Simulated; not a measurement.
## Converging the field response of a RbMgF3 (001), RbF faces film

Aim: a convergence study of the equivalent conductor thickness of a RbMgF3 (001), RbF faces film, with the cost of each setting.

Main program and level: unnamed code; plane-wave DFT, PBE, built-in PAW, in the first sound run; inputs show where later runs differ.

## Step 1: The structure

The cell holds 12 atoms: 3 Rb, 7 F and 2 Mg. Its edges and angles: a = 4.060 Å, b = 4.060 Å, c = 26.120 Å, α = 90.0°, β = 90.0°, γ = 90.0°. It derives from RbMgF3 (perovskite RbMgF3). Vacuum lies along c.

## Step 2: Run, setting first choice

The first choice: the default cutoff of 420 eV, a 6×6×1 mesh, 18 Å of vacuum, 0.1 V/Å and a tight threshold. Each later run changes one input against this one; other functionals and files bring their own cutoffs.

Contents of input.yaml:

```yaml
crystal:
  lattice:
    - [4.06, 0.0, 0.0]
    - [0.0, 4.06, 0.0]
    - [0.0, 0.0, 26.12]
  atoms:
    - { symbol: Rb, position: [0.0, 0.0, 0.3445635528] }
    - { symbol: F, position: [0.5, 0.5, 0.3445635528] }
    - { symbol: Mg, position: [0.5, 0.5, 0.4222817764] }
    - { symbol: F, position: [0.0, 0.5, 0.4222817764] }
    - { symbol: F, position: [0.5, 0.0, 0.4222817764] }
    - { symbol: Rb, position: [0.0, 0.0, 0.5] }
    - { symbol: F, position: [0.5, 0.5, 0.5] }
    - { symbol: Mg, position: [0.5, 0.5, 0.5777182236] }
    - { symbol: F, position: [0.0, 0.5, 0.5777182236] }
    - { symbol: F, position: [0.5, 0.0, 0.5777182236] }
    - { symbol: Rb, position: [0.0, 0.0, 0.6554364472] }
    - { symbol: F, position: [0.5, 0.5, 0.6554364472] }
kpoints:
  mp_grid: { grid: [6, 6, 1] }
hamiltonian:
  xc: pbe
scf:
  occupations: { method: fixed }
  convergence: { dr2_threshold: 1.0e-10 }
efield:
  axis: 3
  dipole_correction: true
  ramp_position: 0.97
  ramp_width: 0.06
  amplitude: 0.1
output:
  write_potential: true
  write_density: true
  volumetric_format: npy
```

Command:

```bash
$ dft run input.yaml --threads 2 --pin off --max-ram 3072MiB --backend cpu --events-out ev --progress --plain --runs-dir out
```

Numbers of over 12 decimals in the logs are rounded to 6 here.

What it wrote:

```text
Engine: dft, x86_64-unknown-linux-gnu
Pseudopotentials: kind: paw
Pseudopotential: Rb, paw, valence charge 9, recommended cutoff 420 eV (normal), Rb.paw
Pseudopotential: F, paw, valence charge 7, recommended cutoff 420 eV (normal), F.paw
Pseudopotential: Mg, paw, valence charge 10, recommended cutoff 420 eV (normal), Mg.paw
Functional definition: PBE
  parameter kappa = 0.804
  parameter beta = 0.066725
  exchange = pbe_x(kappa = kappa, mu = beta*pi^2/3)
  correlation = pbe_c(beta = beta)
Crystal: 12 atoms, lattice volume = 430.552 Å³
Basis set: ecut = 420 eV, 8439 PW (Γ)
Bands: 60, of which v1, the nominal top of the filled ones, is band 48 counted from 1 (47 counted from 0)
Symmetry: 8 space group operations
k-points: 10 of 36
Non-local potential: Rb, projectors of the file, l = 0: 3, l = 1: 2, l = 2: 2
Non-local potential: F, projectors of the file, l = 0: 2, l = 1: 2, l = 2: 1
Non-local potential: Mg, projectors of the file, l = 0: 3, l = 1: 2, l = 2: 1
PAW form: soft (Blöchl's): semilocal exchange-correlation on the pseudo side does not see the compensation charge
PAW one-centre angular grid: Rb, 110 points (default); XC on 64 Gauss nodes
PAW one-centre angular grid: F, 110 points (default); XC on 64 Gauss nodes
PAW one-centre angular grid: Mg, 110 points (default); XC on 64 Gauss nodes
Initial density: superposition of atomic densities (neutral atoms: chi_scale 0, normalization atom, screened)
Initial wavefunctions: pseudopotential atomic-orbital guess
Functional: x = pbe(κ = 0.804, μ = 0.219515), c = pbe(β = 0.066725)
SCF iter   1: F=—  HF=-19333.108761 eV  |F-HF|=—  |Δ(HF+E_count)|=         —  Δρ=6.81e-2  dr2=2.05e1  ethr=3.10e-3  p=0.106 e·Å  D=4.43e-2 V/Å  ΔV_dip=-1.16 eV  dr2_dipole=2.11e-3  V_vac-E_F(+/−)=13.86/12.63 eV  ⟨swp⟩=5.7  Hψ=2255  notcnv=0  defer=92
efield: sawtooth ramp at fractional position 0.9700 (set: `efield.ramp_position`, or a place that a band, a saddle search or an elastic batch's reference lends), width 0.0600; the density the first Hamiltonian is built on has a dipole p = 0.106 e·Å; the dipole correction subtracts the counter field D = 4.43e-2 V/Å, which shifts the + side's vacuum level by -1.16 eV against the − side's; the planar-averaged density in the ramp window peaks in size at 3.5e-7 e/Å³
preconditioner: auto → Resta (q_TF=auto, 2.125 Å⁻¹)  ε∞=1.7  [insulator: Δε(μ)=8.983 eV  Ē_g=19.028 eV  n_scr=68 (ndim 8)  ℏωp=16.0 eV  f_vac=0.552  ε∞_Penn≈1.7  vacuum switching on, ρ_ref=2.6e-2 e/Å³]
SCF iter   2: F=—  HF=-19326.780962 eV  |F-HF|=—  |Δ(HF+E_count)|=    6.33e0  Δρ=3.40e-2  dr2=1.87e0  ethr=3.10e-3  p=0.071 e·Å  D=2.99e-2 V/Å  ΔV_dip=-0.78 eV  dr2_dipole=1.34e-4  V_vac-E_F(+/−)=8.36/6.75 eV  ⟨swp⟩=3.4  Hψ=1345  notcnv=0  defer=94  κ⁻¹=1.0e0(r=1)
SCF iter   3: F=—  HF=-19326.331326 eV  |F-HF|=—  |Δ(HF+E_count)|=   4.50e-1  Δρ=9.69e-3  dr2=3.73e-1  ethr=1.95e-3  p=0.064 e·Å  D=2.68e-2 V/Å  ΔV_dip=-0.70 eV  dr2_dipole=4.53e-5  V_vac-E_F(+/−)=8.17/6.48 eV  ⟨swp⟩=2.0  Hψ=1059  notcnv=0  defer=89  κ⁻¹=1.2e-2(r=2)
SCF iter   4: F=—  HF=-19326.262785 eV  |F-HF|=—  |Δ(HF+E_count)|=   6.85e-2  Δρ=2.45e-3  dr2=1.57e-2  ethr=3.89e-4  p=0.053 e·Å  D=2.24e-2 V/Å  ΔV_dip=-0.58 eV  dr2_dipole=3.69e-6  V_vac-E_F(+/−)=6.74/4.94 eV  ⟨swp⟩=3.7  Hψ=1078  notcnv=0  defer=99  κ⁻¹=1.5e-3(r=3)
SCF iter   5: F=—  HF=-19326.262376 eV  |F-HF|=—  |Δ(HF+E_count)|=   4.10e-4  Δρ=8.53e-4  dr2=1.51e-3  ethr=1.64e-5  p=0.054 e·Å  D=2.28e-2 V/Å  ΔV_dip=-0.59 eV  dr2_dipole=5.75e-7  V_vac-E_F(+/−)=6.80/5.01 eV  ⟨swp⟩=3.5  Hψ=907  notcnv=0  defer=100  κ⁻¹=2.2e-4(r=4)
SCF iter   6: F=—  HF=-19326.263203 eV  |F-HF|=—  |Δ(HF+E_count)|=   8.27e-4  Δρ=3.09e-4  dr2=1.58e-4  ethr=1.57e-6  p=0.055 e·Å  D=2.31e-2 V/Å  ΔV_dip=-0.60 eV  dr2_dipole=6.37e-10  V_vac-E_F(+/−)=6.81/5.02 eV  ⟨swp⟩=3.5  Hψ=963  notcnv=0  defer=100  κ⁻¹=9.3e-6(r=5)
SCF iter   7: F=—  HF=-19326.263387 eV  |F-HF|=—  |Δ(HF+E_count)|=   1.84e-4  Δρ=7.24e-5  dr2=1.66e-5  ethr=1.65e-7  p=0.055 e·Å  D=2.31e-2 V/Å  ΔV_dip=-0.60 eV  dr2_dipole=5.06e-10  V_vac-E_F(+/−)=6.80/5.01 eV  ⟨swp⟩=2.9  Hψ=951  notcnv=0  defer=100  κ⁻¹=2.6e-7(r=6)
SCF iter   8: F=—  HF=-19326.263386 eV  |F-HF|=—  |Δ(HF+E_count)|=   7.84e-7  Δρ=2.29e-5  dr2=1.61e-6  ethr=1.73e-8  p=0.055 e·Å  D=2.31e-2 V/Å  ΔV_dip=-0.60 eV  dr2_dipole=4.72e-10  V_vac-E_F(+/−)=6.81/5.02 eV  ⟨swp⟩=2.4  Hψ=893  notcnv=0  defer=100  κ⁻¹=7.7e-8(r=7)
SCF iter   9: F=—  HF=-19326.263640 eV  |F-HF|=—  |Δ(HF+E_count)|=   2.54e-4  Δρ=8.38e-6  dr2=2.50e-7  ethr=1.67e-9  p=0.055 e·Å  D=2.31e-2 V/Å  ΔV_dip=-0.60 eV  dr2_dipole=3.99e-11  V_vac-E_F(+/−)=6.81/5.02 eV  ⟨swp⟩=2.0  Hψ=834  notcnv=0  defer=94  κ⁻¹=4.8e-9(r=8)
SCF iter  10: F=—  HF=-19326.263640 eV  |F-HF|=—  |Δ(HF+E_count)|=   4.94e-9  Δρ=1.86e-6  dr2=8.10e-9  ethr=2.61e-10  p=0.055 e·Å  D=2.31e-2 V/Å  ΔV_dip=-0.60 eV  dr2_dipole=2.70e-14  V_vac-E_F(+/−)=6.81/5.02 eV  ⟨swp⟩=2.0  Hψ=893  notcnv=0  defer=94  κ⁻¹=6.4e-9(r=8)
SCF iter  11: F=—  HF=-19326.263640 eV  |F-HF|=—  |Δ(HF+E_count)|=   1.24e-8  Δρ=3.06e-7  dr2=1.88e-10  ethr=8.44e-12  p=0.055 e·Å  D=2.31e-2 V/Å  ΔV_dip=-0.60 eV  dr2_dipole=1.08e-14  V_vac-E_F(+/−)=6.81/5.02 eV  ⟨swp⟩=2.0  Hψ=938  notcnv=0  defer=94  κ⁻¹=9.9e-9(r=8)
SCF iter  12: F=-19326.263640 eV  HF=-19326.263640 eV  |F-HF|=3.64e-11  |Δ(HF+E_count)|=  2.26e-10  Δρ=1.45e-7  dr2=3.88e-11  ethr=1.00e-12  p=0.055 e·Å  D=2.31e-2 V/Å  ΔV_dip=-0.60 eV  dr2_dipole=2.76e-15  V_vac-E_F(+/−)=6.81/5.02 eV  ⟨swp⟩=16.4  Hψ=3093  notcnv=0
SCF 1 converged in 12 iterations: F = -19326.263640 eV  dr2 = 3.88e-11
  greatest PAW one-centre occupation: 1.000 electrons in one spin orbital (limit 2), on the Mg atom at site 2 (counted from 0), in its partial waves of l = 0
WARN: The output density's exchange-correlation potential varies sharply where the density is thin. Do not read a vacuum level from v_tot or v_xc, or from such a field of the output density. On a cell that repeats whose density bears no net charge and no dipole along the vacuum's axis use v_es (v_loc + v_h of the components); under efield.dipole_correction with no amplitude use v_es + v_field, which holds any externa [...]
SCF converged after 12 iterations
Stability not checked: this state was not tested for a lower state beside it, because the mixer in use, unlike msr1, does not test its closes by its own steps (another_mixer; see scf.mixing.algorithm and scf.lower_state_search)
Free energy (F): -19326.263640 eV
Harris-Foulkes:  -19326.263640 eV  (|F-HF|=3.64e-11)
Internal energy: -19326.263640 eV  (E = F + TS)
E sigma→0 (E₀):  -19326.263640 eV
Fermi energy:    -2.112718 eV
Dipole field:    D = 0.023129 V/Å  (p = 0.055033 e·Å, saw-weighted, corrected)
Work function:   not extracted (applied field tilts the vacuum); planar V_es + V_field profile in the machine report
Levels:          The Fermi level and band energies are counted from a zero that moves with the ramp; work functions are not
--- Per-component energies (eV) ---
  E_band       = -1545.057356
  E_kinetic    = 2190.539228
  E_local      = -96694.585348  (includes V_loc(G=0)·N_el)
  E_nonlocal   = 1223.635327
  E_hartree    = 46789.373865
  E_xc         = -1017.726631
  E_vxc        = -1213.722440  (∫ρ·V_xc dr)
  E_paw        = -9842.989402  (= ΣΔE_a)
  E_vpaw       = -629.682823  (= ΣTr[D̂ρ^β])
  E_aug_tail   = 0.014724  (compensation charges beyond the density's cutoff)
  E_efield     = -0.004867  (sawtooth field / dipole correction)
  E_vefield    = -0.004230  (∫n·V_field dr)
  E_ewald      = 38025.479464
  E_smearing   = -0.000000  (= −TS)
  E_closure    = 0.000000  (closes the sum)
  Σ components = -19326.263640   (vs F -19326.263640, Δ=0.00e0)
--- Band table (eV; the first three rows and the last of 10) ---
  k-point 0: bands = [... 44 lower, -2.5300, -2.5300, -2.1829, -2.1829, 2.8275, 3.5845, 3.7492, 4.9296, ... 8 higher]
  k-point 1: bands = [... 44 lower, -2.5998, -2.5621, -2.2542, -2.2407, 3.0895, 3.8570, 4.0180, 5.2149, ... 8 higher]
  k-point 2: bands = [... 44 lower, -2.6055, -2.5948, -2.3954, -2.3055, 3.8306, 4.6014, 4.7813, 5.9947, ... 8 higher]
  k-point 9: bands = [... 44 lower, -2.4515, -2.4515, -2.1127, -2.1127, 6.4376, 6.4376, 6.8381, 6.9624, ... 8 higher]
```

It took 4.7 s on 2 threads of AMD EPYC 9R45 (Zen 5), shared host; peak memory 0.8 GiB.

In the SCF lines HF is the Harris–Foulkes energy and dr2 the Hartree energy of the density residual, in eV; the loop may stop once dr2 is under the threshold and the program's other checks hold. Hψ counts applications of the Hamiltonian.

Numbers from this step:

```yaml
gap_on_the_k_mesh: 4.940 eV
dipole_along_the_normal: 0.05503 e·Å
equivalent_conductor_thickness_p_eps_0ae: 6.041 Å
```

Running mean over 4.06 Å of the planar mean, with the applied field; the ramp of the sawtooth is left out. Electron's electrostatic potential energy less the highest filled level against z:

```
z (Å)  electron's electrostatic potential energy less the highest filled level (eV)
  3.5                                                                          5.29
  4.0                                                                          5.34
  4.5                                                                          5.39
  5.0                                                                          5.44
  5.5                                                                          5.48
  6.0                                                                          5.45
  6.5                                                                          5.02
  7.0                                                                          3.42
  7.5                                                                          1.94
  8.0                                                                          1.55
  8.5                                                                          1.23
  9.0                                                                       -0.0474
  9.5                                                                         -1.32
 10.0                                                                         -1.59
 10.5                                                                         -1.61
 11.0                                                                         -1.59
 11.5                                                                         -1.56
 12.0                                                                         -1.54
 12.5                                                                         -1.52
 13.0                                                                         -1.50
 13.5                                                                         -1.47
 14.0                                                                         -1.45
 14.5                                                                         -1.43
 15.0                                                                         -1.41
 15.5                                                                         -1.39
 16.0                                                                         -1.34
 16.5                                                                         -1.15
 17.0                                                                       -0.0788
 17.5                                                                          1.43
 18.0                                                                          1.98
 18.5                                                                          2.32
 19.0                                                                          3.59
 19.5                                                                          5.43
 20.0                                                                          6.21
 20.5                                                                          6.37
 21.0                                                                          6.44
 21.5                                                                          6.49
 22.0                                                                          6.54
 22.5                                                                          6.59
 23.0                                                                          6.64
```

The dipole corresponds to a conductor 6.041 Å thick.

## Step 3: Single point, box 26.1 Å

Changes to input.yaml since step 2:

```diff
@@ -31,2 +31,4 @@
   amplitude: 0.1
+basis:
+  ecutwfc: "250 eV"
 output:
```

What it wrote:

```text
Warning: basis.ecutwfc = 250 eV is below the records' recommended 420 eV, and the density's cutoff is lower with it unless basis.ecutrho_ratio is high enough to keep the records' density cutoff: compare with a run at a higher cutoff
[...]
k-point 0: bands = [... 44 lower, -2.6844, -2.6844, -2.3298, -2.3298, 2.6560, 3.4057, 3.4904, 4.6069, ... 8 higher]
  k-point 1: bands = [... 44 lower, -2.7534, -2.7034, -2.4003, -2.3673, 2.9165, 3.6673, 3.7740, 4.8853, ... 8 higher]
  k-point 2: bands = [... 44 lower, -2.7509, -2.7283, -2.5177, -2.4517, 3.6638, 4.4192, 4.5340, 5.6607, ... 8 higher]
  k-point 9: bands = [... 44 lower, -2.6145, -2.6145, -2.2745, -2.2745, 6.3714, 6.3714, 6.7495, 6.9016, ... 8 higher]
[key lines of the parts left out:]
SCF converged after 12 iterations
Free energy (F): -19305.741981 eV
Fermi energy:    -2.264485 eV
Dipole field:    D = 0.023047 V/Å  (p = 0.054837 e·Å, saw-weighted, corrected)
```

It took 2.1 s on 2 threads; peak memory 0.51 GiB.

The dipole corresponds to a conductor 6.020 Å thick, -0.36 % from the first choice, at 0.45 times its CPU time.

## Step 4: Single point, box 26.1 Å (run 2)

Changes to input.yaml since step 3:

```diff
@@ -32,3 +32,3 @@
 basis:
-  ecutwfc: "250 eV"
+  ecutwfc: "330 eV"
 output:
```

What it wrote:

```text
[...]
Crystal: 12 atoms, lattice volume = 430.552 Å³
Basis set: ecut = 330 eV, 5813 PW (Γ)
Bands: 60, of which v1, the nominal top of the filled ones, is band 48 counted from 1 (47 counted from 0)
Symmetry: 8 space group operations
k-points: 10 of 36
[...]
k-point 0: bands = [... 44 lower, -2.5425, -2.5425, -2.1941, -2.1941, 2.7963, 3.5648, 3.6367, 4.8286, ... 8 higher]
  k-point 1: bands = [... 44 lower, -2.6099, -2.5753, -2.2633, -2.2541, 3.0573, 3.8307, 3.9115, 5.1081, ... 8 higher]
  k-point 2: bands = [... 44 lower, -2.6176, -2.6057, -2.3999, -2.3175, 3.7997, 4.5747, 4.6737, 5.8836, ... 8 higher]
  k-point 9: bands = [... 44 lower, -2.4653, -2.4653, -2.1258, -2.1258, 6.4350, 6.4350, 6.8222, 6.9613, ... 8 higher]
[key lines of the parts left out:]
SCF converged after 12 iterations
Free energy (F): -19324.597675 eV
Fermi energy:    -2.125838 eV
Dipole field:    D = 0.023103 V/Å  (p = 0.054970 e·Å, saw-weighted, corrected)
```

It took 3.2 s on 2 threads; peak memory 0.63 GiB.

The dipole corresponds to a conductor 6.034 Å thick, -0.11 % from the first choice, at 0.69 times its CPU time.

## Step 5: Single point, box 26.1 Å (run 3)

Changes to input.yaml since step 4:

```diff
@@ -32,3 +32,3 @@
 basis:
-  ecutwfc: "330 eV"
+  ecutwfc: "600 eV"
 output:
```

What it wrote:

```text
[...]
Crystal: 12 atoms, lattice volume = 430.552 Å³
Basis set: ecut = 600 eV, 14389 PW (Γ)
Bands: 60, of which v1, the nominal top of the filled ones, is band 48 counted from 1 (47 counted from 0)
Symmetry: 8 space group operations
k-points: 10 of 36
[...]
k-point 0: bands = [... 44 lower, -2.5292, -2.5292, -2.1823, -2.1823, 2.8313, 3.5879, 3.7518, 4.9320, ... 8 higher]
  k-point 1: bands = [... 44 lower, -2.5991, -2.5613, -2.2536, -2.2401, 3.0933, 3.8605, 4.0207, 5.2174, ... 8 higher]
  k-point 2: bands = [... 44 lower, -2.6048, -2.5941, -2.3949, -2.3049, 3.8345, 4.6050, 4.7840, 5.9972, ... 8 higher]
  k-point 9: bands = [... 44 lower, -2.4508, -2.4508, -2.1122, -2.1122, 6.4405, 6.4405, 6.8392, 6.9646, ... 8 higher]
[key lines of the parts left out:]
SCF converged after 12 iterations
Free energy (F): -19326.298556 eV
Fermi energy:    -2.112157 eV
Dipole field:    D = 0.023131 V/Å  (p = 0.055038 e·Å, saw-weighted, corrected)
```

Run time: 8 s. Hardware: 2 threads; peak memory 1.1 GiB; 15 s of CPU time.

The dipole corresponds to a conductor 6.042 Å thick, +0.01 % from the first choice, at 1.7 times its CPU time.

## Step 6: Run, box 26.1 Å

Changes to input.yaml since step 5:

```diff
@@ -19,3 +19,3 @@
 kpoints:
-  mp_grid: { grid: [6, 6, 1] }
+  mp_grid: { grid: [1, 1, 1] }
 hamiltonian:
@@ -31,4 +31,2 @@
   amplitude: 0.1
-basis:
-  ecutwfc: "600 eV"
 output:
```

What it wrote:

```text
[...]
Crystal: 12 atoms, lattice volume = 430.552 Å³
Basis set: ecut = 420 eV, 8439 PW (Γ)
Bands: 60, of which v1, the nominal top of the filled ones, is band 48 counted from 1 (47 counted from 0)
Symmetry: 8 space group operations
k-points: 1
[...]
Internal energy: -19322.045256 eV  (E = F + TS)
E sigma→0 (E₀):  -19322.045256 eV
Fermi energy:    -1.796225 eV
Dipole field:    D = 0.024614 V/Å  (p = 0.058566 e·Å, saw-weighted, corrected)
Work function:   not extracted (applied field tilts the vacuum); planar V_es + V_field profile in the machine report
[...]
--- Band table (eV) ---
  k-point 0: bands = [... 44 lower, -2.1251, -2.1251, -1.7962, -1.7962, 2.7908, 3.5305, 3.7652, 4.9298, ... 8 higher]
[key lines of the parts left out:]
SCF converged after 12 iterations
Free energy (F): -19322.045256 eV
```

Elapsed: 0.73 s, on 2 threads; peak memory 0.46 GiB; 1.2 s of CPU time.

The dipole corresponds to a conductor 6.429 Å thick, +6.42 % from the first choice, at 0.14 times its CPU time.

## Step 7: Single point, box 26.1 Å (run 4)

Changes to input.yaml since step 6:

```diff
@@ -19,3 +19,3 @@
 kpoints:
-  mp_grid: { grid: [1, 1, 1] }
+  mp_grid: { grid: [2, 2, 1] }
 hamiltonian:
```

What it wrote:

```text
[...]
Crystal: 12 atoms, lattice volume = 430.552 Å³
Basis set: ecut = 420 eV, 8439 PW (Γ)
Bands: 60, of which v1, the nominal top of the filled ones, is band 48 counted from 1 (47 counted from 0)
Symmetry: 8 space group operations
k-points: 3 of 4
[...]
--- Band table (eV) ---
  k-point 0: bands = [... 44 lower, -2.5218, -2.5218, -2.1755, -2.1755, 2.8288, 3.5852, 3.7504, 4.9305, ... 8 higher]
  k-point 1: bands = [... 44 lower, -2.6218, -2.5672, -2.4586, -2.3301, 4.9084, 5.0705, 5.6295, 5.8142, ... 8 higher]
  k-point 2: bands = [... 44 lower, -2.4439, -2.4439, -2.1057, -2.1057, 6.4393, 6.4393, 6.8395, 6.9633, ... 8 higher]
[key lines of the parts left out:]
SCF converged after 12 iterations
Free energy (F): -19326.239005 eV
Fermi energy:    -2.105689 eV
Dipole field:    D = 0.023168 V/Å  (p = 0.055126 e·Å, saw-weighted, corrected)
```

The job ended after 1.2 s (2 threads; peak memory 0.68 GiB; 2.3 s of CPU time).

The dipole corresponds to a conductor 6.052 Å thick, +0.17 % from the first choice, at 0.25 times its CPU time.

(Continued in part 2 of 3.)

[Logs are printed without paths, hosts, clocks, repeated set-up lines and the standing remarks that a program may print on its own settings, such as how far it seeks lower states.]

[Hosts, paths, dates, database ids (printed as entryN), source tags and the programs' standing remarks are cut or masked in the printed files.]

[Maps of the electrostatic potential energy from the program leave out the sawtooth potential of an applied field or a dipole correction, so their vacuum need not be flat; planar profiles and work functions include it.]
